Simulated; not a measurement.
Input (CCSD(T)/def2-SVPD):

Input for the program:
```yaml
crystal:
  periodic: [false, false, false]
  atoms:
    - {symbol: Si, position_ang: [0.01677144, -0.03270897, 0.64257215]}
    - {symbol: Br, position_ang: [2.08842774, -0.29229024, -0.15534413]}
    - {symbol: Br, position_ang: [-0.78801361, 1.96187200, 0.03447643]}
    - {symbol: Br, position_ang: [-1.30712271, -1.65649817, -0.13616115]}
basis:
  gaussian:
    orbitals: def2-SVPD
magnetization: {spin_polarized: true, initial_magnetization: 1}
correlation: {method: ccsd_t, electrons: outside_noble_gas}
output: {forces: true}
```

End of the output:

```
cycle   8  -13.17641225 eV  change   -3.5e-5 eV  update   1.2e-4
cycle   9  -13.17639423 eV  change    1.8e-5 eV  update   4.8e-5
cycle  10  -13.17638503 eV  change    9.2e-6 eV  update   2.0e-5
cycle  11  -13.17639068 eV  change   -5.7e-6 eV  update   8.8e-6
cycle  12  -13.17639071 eV  change   -3.3e-8 eV  update   3.8e-6
cycle  13  -13.17639107 eV  change   -3.6e-7 eV  update   1.3e-6
perturbative correction -0.46000218 eV, -0.0169047682 hartree
the calculation of the forces begins
1.00 GiB of device memory are held for the factors and their scratch space
Total energy: -217847.93742906 eV, -8005.7640378826 hartree
Atom 0 at     0.016771    -0.032709     0.642572 Å, force     0.003215    -0.006271     0.123194 eV/Å
Atom 1 at     2.088428    -0.292290    -0.155344 Å, force     0.153250    -0.019807    -0.046207 eV/Å
Atom 2 at    -0.788014     1.961872     0.034476 Å, force    -0.059074     0.146584    -0.032196 eV/Å
Atom 3 at    -1.307123    -1.656498    -0.136161 Å, force    -0.097392    -0.120506    -0.044791 eV/Å
Dipole moment:     0.002485    -0.004847     0.095219 e Å
```

It need not be the lowest isomer of its formula.
